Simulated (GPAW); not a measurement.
**Near-edge structure at the Ti K edge of rock-salt (TiN)₁₋ₓ(TiC)ₓ at x = 0.75**

Aim: the Ti K edge in rock-salt (TiN)₁₋ₓ(TiC)ₓ at x = 0.75, one member of a composition series.

Program: GPAW 26.7.0. Level of theory: X-ray absorption from dipole matrix elements to empty bands, plane-wave PAW PBE. Results are calculated unless marked as measured.

This is a report of a sequence of runs, with most program output left out.

## 1. The structure

The cell holds 16 atoms: 8 Ti, 6 C and 2 N. Its edges and angles: a = 6.090 Å, b = 6.090 Å, c = 6.090 Å, α = 60.0°, β = 60.0°, γ = 60.0°. 16-atom rock-salt cell, 6 of 8 N sites taken by C at random, lattice constants typed for the ends and interpolated (Vegard).

## 2. Relaxation

Bond lengths around the absorber set the edge shape, so the atoms are relaxed before any spectrum.

relax.py reads:

```python
import numpy as np
from ase import Atoms
from ase.parallel import parprint, paropen
from gpaw import GPAW, PW, FermiDirac, Mixer, MixerDif, setup_paths
from ase.optimize import BFGS

atoms = Atoms('TiCTiCTiCTiNTiCTiCTiNTiC',
    cell=[[0, 4.306, 4.306],
     [4.306, 0, 4.306],
     [4.306, 4.306, 0]],
    scaled_positions=[[0.003097, 0.001223, 0.000118],
     [0.748405, 0.251464, 0.252465],
     [0.000155, 0.999375, 0.502813],
     [0.750186, 0.252027, 0.748275],
     [0.99675, 0.497308, 0.002236],
     [0.751751, 0.748161, 0.251752],
     [0.998825, 0.500198, 0.500918],
     [0.750991, 0.748634, 0.751019],
     [0.50164, 0.998723, 0.997076],
     [0.248313, 0.25013, 0.250555],
     [0.495658, 0.004114, 0.503011],
     [0.25414, 0.249593, 0.746745],
     [0.501375, 0.506632, 0.000308],
     [0.252049, 0.751421, 0.245575],
     [0.497678, 0.499826, 0.49876],
     [0.249808, 0.74677, 0.750171]],
    pbc=True)
atoms.calc = GPAW(legacy_gpaw=True, mode=PW(500, force_complex_dtype=True), xc='PBE', setups={},
    kpts={'size': (5, 5, 5), 'gamma': True}, occupations=FermiDirac(0.08),
    charge=0, mixer=Mixer(0.1, 5, 50), maxiter=150,
    convergence={'density': 0.0001, 'eigenstates': 1e-6}, txt='relax.txt')
steps = []
opt = BFGS(atoms, logfile='-')
opt.attach(lambda: steps.append([atoms.get_potential_energy(), float(np.linalg.norm(atoms.get_forces(), axis=1).max())]))
done = opt.run(fmax=0.05, steps=30)
out = dict(done=bool(done), steps=steps, frac=atoms.get_scaled_positions().tolist())
import json
with paropen('out.json', 'w') as f:
    json.dump(out, f)
```

Command:

```
OMP_NUM_THREADS=1 mpirun -n 4 gpaw python relax.py
```

Elapsed: 7.5 min, on 4 MPI ranks of Intel Xeon Platinum 8223CL at 3.00GHz (Skylake/Cascade Lake), shared host; peak memory 0.46 GiB.

In 5 steps the energy fell by 89 meV (energies extrapolated to zero smearing) and the largest force to 0.048 eV/Å. Atom 13 (Ti; the text counts from 1, the script from 0) is among those that moved most, by 0.05 Å.

## 3. Ground state of the crystal

The ground state comes first: it tells whether the system has a gap, which decides how the excited electron is treated.

scf.py reads:

```python
import numpy as np
from ase import Atoms
from ase.parallel import parprint, paropen
from gpaw import GPAW, PW, FermiDirac, Mixer, MixerDif, setup_paths
from gpaw.test import gen
setup_paths.insert(0, '.')
gen('Ti', name='nch1s', xcname='PBE', corehole=(1, 0, 0), write_xml=True)
from gpaw.mpi import world
world.barrier()

atoms = Atoms('TiCTiCTiCTiNTiCTiCTiNTiC',
    cell=[[0, 4.306, 4.306],
     [4.306, 0, 4.306],
     [4.306, 4.306, 0]],
    scaled_positions=[[0.0005151, 0.9999194, 0.0005994],
     [0.7499544, 0.2502067, 0.2502343],
     [0.9998718, 0.001118, 0.5002637],
     [0.7501374, 0.250454, 0.7501061],
     [0.0001472, 0.5002232, 0.9999353],
     [0.7499987, 0.7504502, 0.250026],
     [0.9998392, 0.4992348, 0.5002425],
     [0.7500113, 0.750372, 0.7501834],
     [0.5004036, 0.0016593, 0.9998778],
     [0.2500726, 0.2503039, 0.2501897],
     [0.5003809, 0.0001844, 0.5000865],
     [0.24989, 0.2503437, 0.7502019],
     [0.5000242, 0.4993611, 0.9998956],
     [0.2501086, 0.7505779, 0.2499367],
     [0.4995715, 0.5007571, 0.4997478],
     [0.2498511, 0.7504766, 0.7502742]],
    pbc=True)
atoms.calc = calc = GPAW(legacy_gpaw=True, mode=PW(500, force_complex_dtype=True), xc='PBE', setups={0: 'nch1s'},
    kpts={'size': (4, 4, 4), 'gamma': True}, occupations=FermiDirac(0.05),
    charge=0, mixer=Mixer(0.1, 5, 50), maxiter=150,
    convergence={'density': 0.0001, 'eigenstates': 1e-6}, txt='scf.txt')
energy = atoms.get_potential_energy() + calc.get_reference_energy()
ef = calc.get_fermi_level()
out = dict(energy=energy, fermi=ef, forces=atoms.get_forces().tolist())
parprint(f'all-electron energy {energy:.4f} eV, Fermi level {ef:.4f} eV')
ev = np.array([[calc.get_eigenvalues(k, s) for k in range(len(calc.get_ibz_k_points()))] for s in range(calc.get_number_of_spins())])
out['homo'], out['lumo'], out['counts'] = ev[ev < ef].max(), ev[ev > ef].min(), sorted(set((ev < ef).sum((0, 2)).tolist()))
out['filled'] = (ev[:, 0] < ef).sum(1).tolist()
import json
with paropen('out.json', 'w') as f:
    json.dump(out, f)
```

Command:

```
OMP_NUM_THREADS=1 mpirun -n 4 gpaw python scf.py
```

Run time: 1.9 min. Hardware: 4 MPI ranks; peak memory 0.41 GiB; 7.7 min of CPU time.

The mesh shows no gap, so the system is treated as a metal and the core electron is put at the Fermi level (neutral cell).

## 4. Cell without a hole, the energy reference

The photon energy needs a difference of total energies, so the cell and mesh of the coming hole run are first run without a hole.

scf.py, as its differences from that of step 3:

```diff
@@ -32,3 +32,3 @@
 atoms.calc = calc = GPAW(legacy_gpaw=True, mode=PW(500, force_complex_dtype=True), xc='PBE', setups={0: 'nch1s'},
-    kpts={'size': (4, 4, 4), 'gamma': True}, occupations=FermiDirac(0.05),
+    kpts={'size': (5, 5, 5), 'gamma': True}, occupations=FermiDirac(0.1),
     charge=0, mixer=Mixer(0.1, 5, 50), maxiter=150,
```

The job ended after 3.7 min (4 MPI ranks; peak memory 0.46 GiB; 15 min of CPU time).

Reference energy: -195062.619 eV with the cores included.

## 5. Spectrum with XCH, Ti atom 1

The holes are 6.1 Å apart. In GPAW the data set carries the hole's charge, so charge=0 means a charged cell and charge=-1 a neutral one. The excited electron is kept in the cell, where it fills the lowest empty states and screens the hole. After the field has converged, empty bands are computed with the density fixed and the dipole matrix elements are summed.

The absorber has 1 N at 2.15 Å and 5 C at 2.15 Å (octahedral).

xas.py reads:

```python
import numpy as np
from ase import Atoms
from ase.parallel import parprint, paropen
from gpaw import GPAW, PW, FermiDirac, Mixer, MixerDif, setup_paths
from gpaw.test import gen
setup_paths.insert(0, '.')
gen('Ti', name='fch1s', xcname='PBE', corehole=(1, 0, 1), write_xml=True)
from gpaw.mpi import world
world.barrier()

atoms = Atoms('TiCTiCTiCTiNTiCTiCTiNTiC',
    cell=[[0, 4.306, 4.306],
     [4.306, 0, 4.306],
     [4.306, 4.306, 0]],
    scaled_positions=[[0.0005151, 0.9999194, 0.0005994],
     [0.7499544, 0.2502067, 0.2502343],
     [0.9998718, 0.001118, 0.5002637],
     [0.7501374, 0.250454, 0.7501061],
     [0.0001472, 0.5002232, 0.9999353],
     [0.7499987, 0.7504502, 0.250026],
     [0.9998392, 0.4992348, 0.5002425],
     [0.7500113, 0.750372, 0.7501834],
     [0.5004036, 0.0016593, 0.9998778],
     [0.2500726, 0.2503039, 0.2501897],
     [0.5003809, 0.0001844, 0.5000865],
     [0.24989, 0.2503437, 0.7502019],
     [0.5000242, 0.4993611, 0.9998956],
     [0.2501086, 0.7505779, 0.2499367],
     [0.4995715, 0.5007571, 0.4997478],
     [0.2498511, 0.7504766, 0.7502742]],
    pbc=True)
atoms.calc = calc = GPAW(legacy_gpaw=True, mode=PW(500, force_complex_dtype=True), xc='PBE', setups={0: 'fch1s'},
    kpts={'size': (5, 5, 5), 'gamma': True}, occupations=FermiDirac(0.1),
    charge=-1, mixer=Mixer(0.1, 5, 50), maxiter=150,
    convergence={'density': 0.0001, 'eigenstates': 1e-6}, txt='scf.txt')
energy = atoms.get_potential_energy() + calc.get_reference_energy()
ef = calc.get_fermi_level()
out = dict(energy=energy, fermi=ef, forces=atoms.get_forces().tolist())
parprint(f'all-electron energy {energy:.4f} eV, Fermi level {ef:.4f} eV')
ev = np.array([[calc.get_eigenvalues(k, s) for k in range(len(calc.get_ibz_k_points()))] for s in range(calc.get_number_of_spins())])
out['homo'], out['lumo'], out['counts'] = ev[ev < ef].max(), ev[ev > ef].min(), sorted(set((ev < ef).sum((0, 2)).tolist()))
out['filled'] = (ev[:, 0] < ef).sum(1).tolist()

from ase.units import Ha
from gpaw.xas import dipole_matrix_elements
nb = int(calc.get_number_of_electrons() / 2) + 124
top, nb = nb, nb + 8 + nb // 12
nscf = calc.fixed_density(kpts={'size': (6, 6, 6), 'gamma': True}, nbands=nb,
    convergence={'bands': top, 'eigenstates': 5e-3}, maxiter=60, txt='nscf.txt')
cell = atoms.cell.array
ops = [cell.T @ U.T @ np.linalg.inv(cell.T) for U in nscf.wfs.kd.symmetry.op_scc]
E = np.arange(-6, 30, 0.1)
fwhm = np.interp(E, [4, 25], [0.94, 3.5])
Y, X, zero, highest = 0, 0, 1e9, 1e9
for spin in range(nscf.get_number_of_spins()):
    wfs = nscf.wfs
    mine = wfs.bd.get_slice()  # this rank's bands
    A = dipole_matrix_elements(wfs.setups[0])
    eps = np.zeros((wfs.kd.nibzkpts, nb))
    d = np.zeros((3, A.shape[1], wfs.kd.nibzkpts, nb), complex)
    for kpt in wfs.kpt_u:
        if kpt.s == spin and 0 in kpt.P_ani:
            eps[kpt.k, mine] = kpt.eps_n * Ha
            d[:, :, kpt.k, mine] = (kpt.weight * wfs.nspins / 2) ** 0.5 * np.inner(A, kpt.P_ani[0])
    world.sum(eps)
    world.sum(d)
    T = np.einsum('amkn,bmkn->abkn', d, d.conj()).real
    T = sum(np.einsum('ai,ijkn,bj->abkn', R, T, R) for R in ops) / len(ops)
    empty = eps > ef
    zero, highest = min(zero, eps[empty].min()), min(highest, eps[:, top - 1].min())
    lines = [(eps, T, empty)] if spin == 0 else lines + [(eps, T, empty)]
for eps, T, empty in lines:
    f = np.einsum('aakn->akn', T).reshape(3, -1)
    x = eps.ravel() - zero
    w = np.interp(x, E, fwhm) / 2.35482
    g = np.exp(-0.5 * ((E[:, None] - x) / w) ** 2) / (w * (2 * np.pi) ** 0.5)
    Y = Y + (f * empty.ravel()) @ g.T
    X = X + (f * ~empty.ravel()) @ g.T
out.update(E=E.round(2).tolist(), xas=Y.tolist(), xes=X.tolist(), zero=zero, valid=highest - zero, nk=len(eps), nb=nb)
for i in range(0, len(E), 10):
    parprint(f'{E[i]:7.2f}', *(f'{v:10.3e}' for v in Y[:, i]))
import json
with paropen('out.json', 'w') as f:
    json.dump(out, f)
```

Command:

```
OMP_NUM_THREADS=1 mpirun -n 4 gpaw python xas.py
```

Wall time 9.5 min (4 MPI ranks); peak memory 1.1 GiB; 38 min of CPU time.

The Ti K spectrum, Ti atom 1, excited-electron core hole (neutral cell) (energy from the lowest empty level; intensity scaled to a mean of 1 over the first 20 eV):

```csv
E (eV),isotropic,ε ∥ x,ε ∥ y
-2.0,0.00,0.00,0.00
-1.5,0.00,0.00,0.00
-1.0,0.00,0.00,0.00
-0.5,0.02,0.03,0.01
0.0,0.08,0.11,0.03
0.5,0.11,0.14,0.05
1.0,0.10,0.12,0.06
1.5,0.12,0.14,0.08
2.0,0.17,0.19,0.12
2.5,0.25,0.27,0.20
3.0,0.37,0.43,0.26
3.5,0.38,0.45,0.25
4.0,0.30,0.32,0.27
4.5,0.38,0.35,0.44
5.0,0.49,0.47,0.55
5.5,0.53,0.50,0.58
6.0,0.48,0.47,0.48
6.5,0.32,0.34,0.28
7.0,0.16,0.16,0.16
7.5,0.11,0.08,0.16
8.0,0.16,0.12,0.25
8.5,0.28,0.22,0.39
9.0,0.43,0.36,0.56
9.5,0.59,0.53,0.72
10.0,0.74,0.69,0.84
10.5,0.86,0.84,0.90
11.0,0.93,0.93,0.95
11.5,0.99,0.97,1.03
12.0,1.08,1.03,1.18
12.5,1.26,1.19,1.41
13.0,1.53,1.44,1.69
13.5,1.77,1.71,1.89
14.0,1.89,1.87,1.94
14.5,1.90,1.90,1.89
15.0,1.88,1.89,1.87
15.5,1.92,1.90,1.95
16.0,2.03,1.98,2.13
16.5,2.18,2.11,2.34
17.0,2.32,2.24,2.50
17.5,2.37,2.30,2.52
18.0,2.29,2.25,2.37
18.5,2.08,2.08,2.09
19.0,1.83,1.85,1.78
19.5,1.59,1.63,1.52
20.0,1.41,1.46,1.33
20.5,1.29,1.33,1.21
21.0,1.19,1.22,1.14
21.5,1.11,1.13,1.08
22.0,1.04,1.05,1.03
22.5,0.97,0.97,0.97
23.0,0.91,0.90,0.92
23.5,0.86,0.85,0.88
24.0,0.83,0.82,0.85
24.5,0.82,0.81,0.84
25.0,0.83,0.81,0.85
25.5,0.86,0.85,0.89
26.0,0.92,0.91,0.95
26.5,1.02,1.01,1.05
27.0,1.15,1.14,1.16
27.5,1.28,1.28,1.29
28.0,1.41,1.42,1.39
28.5,1.50,1.52,1.46
29.0,1.54,1.57,1.49
29.5,1.54,1.57,1.47
```

Main maxima below 29 eV (height): 3.3 eV (0.40), 5.5 eV (0.53) and 17.4 eV (2.37). A K edge sees empty p states. The first eV above the zero hold little dipole weight, as the lowest empty bands are of d character; the main edge, of 4p character, rises through 0.6 near 10 eV above the zero.

The total-energy difference is 4983.66 eV. One term is added: -22.82 eV, since the hole is spin-paired here and a spin-polarised one costs that much less in the free atom (computed apart). The photon energy is then 4960.84 eV. The tabulated edge of the element is 4966 eV. The functional leaves an error of a few eV in such absolute values.

## 6. Reference energy of the cell

The absorbing element, whose data set is made anew, changes for the next run, so it gets a reference energy of its own.

scf.py, as its differences from that of step 4:

```diff
@@ -6,3 +6,3 @@
 setup_paths.insert(0, '.')
-gen('Ti', name='nch1s', xcname='PBE', corehole=(1, 0, 0), write_xml=True)
+gen('N', name='nch1s', xcname='PBE', corehole=(1, 0, 0), write_xml=True)
 from gpaw.mpi import world
@@ -31,3 +31,3 @@
     pbc=True)
-atoms.calc = calc = GPAW(legacy_gpaw=True, mode=PW(500, force_complex_dtype=True), xc='PBE', setups={0: 'nch1s'},
+atoms.calc = calc = GPAW(legacy_gpaw=True, mode=PW(500, force_complex_dtype=True), xc='PBE', setups={7: 'nch1s'},
     kpts={'size': (5, 5, 5), 'gamma': True}, occupations=FermiDirac(0.1),
```

Command:

```
OMP_NUM_THREADS=1 mpirun -n 4 gpaw python scf.py
```

The job ended after 3.7 min (4 MPI ranks; peak memory 0.46 GiB; 15 min of CPU time).

Reference energy: -195062.619 eV with the cores included.

## 7. Spectrum with XCH, N atom 8

The holes are 6.1 Å apart. The excited electron is kept in the cell, where it fills the lowest empty states and screens the hole. After the field has converged, empty bands are computed with the density fixed and the dipole matrix elements are summed.

The absorber has 6 Ti at 2.15 Å (octahedral).

xas.py, as its differences from that of step 5:

```diff
@@ -6,3 +6,3 @@
 setup_paths.insert(0, '.')
-gen('Ti', name='fch1s', xcname='PBE', corehole=(1, 0, 1), write_xml=True)
+gen('N', name='fch1s', xcname='PBE', corehole=(1, 0, 1), write_xml=True)
 from gpaw.mpi import world
@@ -31,3 +31,3 @@
     pbc=True)
-atoms.calc = calc = GPAW(legacy_gpaw=True, mode=PW(500, force_complex_dtype=True), xc='PBE', setups={0: 'fch1s'},
+atoms.calc = calc = GPAW(legacy_gpaw=True, mode=PW(500, force_complex_dtype=True), xc='PBE', setups={7: 'fch1s'},
     kpts={'size': (5, 5, 5), 'gamma': True}, occupations=FermiDirac(0.1),
@@ -52,3 +52,3 @@
 E = np.arange(-6, 30, 0.1)
-fwhm = np.interp(E, [4, 25], [0.94, 3.5])
+fwhm = np.interp(E, [4, 25], [0.9, 3.5])
 Y, X, zero, highest = 0, 0, 1e9, 1e9
@@ -57,3 +57,3 @@
     mine = wfs.bd.get_slice()  # this rank's bands
-    A = dipole_matrix_elements(wfs.setups[0])
+    A = dipole_matrix_elements(wfs.setups[7])
     eps = np.zeros((wfs.kd.nibzkpts, nb))
@@ -61,5 +61,5 @@
     for kpt in wfs.kpt_u:
-        if kpt.s == spin and 0 in kpt.P_ani:
+        if kpt.s == spin and 7 in kpt.P_ani:
             eps[kpt.k, mine] = kpt.eps_n * Ha
-            d[:, :, kpt.k, mine] = (kpt.weight * wfs.nspins / 2) ** 0.5 * np.inner(A, kpt.P_ani[0])
+            d[:, :, kpt.k, mine] = (kpt.weight * wfs.nspins / 2) ** 0.5 * np.inner(A, kpt.P_ani[7])
     world.sum(eps)
```

Command:

```
OMP_NUM_THREADS=1 mpirun -n 4 gpaw python xas.py
```

The job ended after 9.5 min (4 MPI ranks; peak memory 1.1 GiB).

The N K spectrum, N atom 8, excited-electron core hole (neutral cell) (energy from the lowest empty level; intensity scaled to a mean of 1 over the first 20 eV):

```csv
E (eV),isotropic,ε ∥ x,ε ∥ y
-2.0,0.00,0.00,0.00
-1.4,0.00,0.00,0.00
-0.8,0.02,0.02,0.02
-0.2,0.31,0.32,0.28
0.4,0.89,0.91,0.86
1.0,1.41,1.37,1.50
1.6,2.13,2.06,2.28
2.2,2.78,2.91,2.53
2.8,1.93,1.94,1.90
3.4,0.75,0.72,0.81
4.0,0.42,0.41,0.46
4.6,0.61,0.64,0.54
5.2,1.14,1.20,1.00
5.8,1.45,1.44,1.45
6.4,1.09,1.00,1.27
7.0,0.45,0.37,0.61
7.6,0.18,0.17,0.20
8.2,0.25,0.28,0.19
8.8,0.48,0.55,0.34
9.4,0.80,0.89,0.62
10.0,1.13,1.19,1.00
10.6,1.40,1.42,1.36
11.2,1.60,1.61,1.58
11.8,1.75,1.76,1.73
12.4,1.85,1.83,1.88
13.0,1.74,1.69,1.83
13.6,1.39,1.34,1.49
14.2,1.01,0.97,1.08
14.8,0.75,0.72,0.80
15.4,0.58,0.55,0.64
16.0,0.46,0.43,0.52
16.6,0.41,0.39,0.45
17.2,0.42,0.41,0.45
17.8,0.45,0.44,0.47
18.4,0.47,0.47,0.48
19.0,0.47,0.48,0.47
19.6,0.47,0.48,0.45
20.2,0.45,0.47,0.42
20.8,0.42,0.44,0.39
21.4,0.39,0.40,0.37
22.0,0.35,0.36,0.34
22.6,0.32,0.32,0.31
23.2,0.31,0.31,0.30
23.8,0.31,0.32,0.31
24.4,0.34,0.35,0.33
25.0,0.40,0.40,0.39
25.6,0.49,0.49,0.47
26.2,0.61,0.62,0.60
26.8,0.76,0.77,0.75
27.4,0.92,0.92,0.91
28.0,1.06,1.07,1.05
28.6,1.17,1.18,1.15
29.2,1.24,1.25,1.20
29.8,1.26,1.28,1.21
```

Main maxima below 24 eV (height): 2.3 eV (2.78), 5.8 eV (1.45), 12.5 eV (1.85) and 18.8 eV (0.48). A K edge sees empty p states; the first features are N p mixed into the empty d states of the Ti neighbours, and the broad ones above probably into the cations' higher empty bands.

The total-energy difference is 404.94 eV. One term is added: -7.82 eV, since the hole is spin-paired here and a spin-polarised one costs that much less in the free atom (computed apart). The photon energy is then 397.12 eV. The functional leaves an error of a few eV in such absolute values.

## 8. Results

| Quantity | Value |
| --- | --- |
| absorber and edge | Ti K, atom 1 of the ground-state input (counted from 1) |
| surroundings | 1 N at 2.15 Å and 5 C at 2.15 Å (octahedral) |
| highest intensity below 24 eV | 17.4 eV above the zero, height 2.37 |
| photon energy of the zero, with the added terms | 4960.8 eV (raw 4983.7 eV; uncertain by a few eV) |

What this shows: The Ti K edge of atom 1, with 1 N at 2.15 Å and 5 C at 2.15 Å (octahedral), has its highest intensity of the first 24 eV at 17.4 eV above the zero, near 4978 eV in photon energy (uncertain by a few eV), 2.4 times the mean level of the first 20 eV (Gaussian full width 0.94 eV up to 4 eV, rising linearly to 3.5 eV at 25 eV). At the Ti K edge of atom 1 polarisation matters most near 16.9 eV, where the curves differ by 0.3 on this scale. The strongest dipole feature below the main edge lies at 5.5 eV (height 0.53); the site lacks an inversion centre, which allows local p–d mixing besides the mixing with the neighbours' empty states; the run doesn't separate the two. Quadrupole 1s→3d transitions, which feed the pre-edge, are not in the dipole spectrum. The holes are only 6.1 Å apart, so the shape is probably not converged with cell size; no larger cell was run here.

[Logs are printed without paths, hosts, clocks, repeated set-up lines and the standing remarks that a program may print on its own settings, such as how far it seeks lower states.]

[Hosts, paths, dates, database ids (printed as entryN), source tags and the programs' standing remarks are cut or masked in the printed files.]

[Lists of maxima count a maximum above −3 eV only where it reaches 4 % of the highest in the window and stands out from its surroundings by 2 % of it (1.5 % where it reaches 55 %); shoulders and weaker maxima are passed over, and of the rest the first, up to two pre-edge ones and the few strongest are named.]
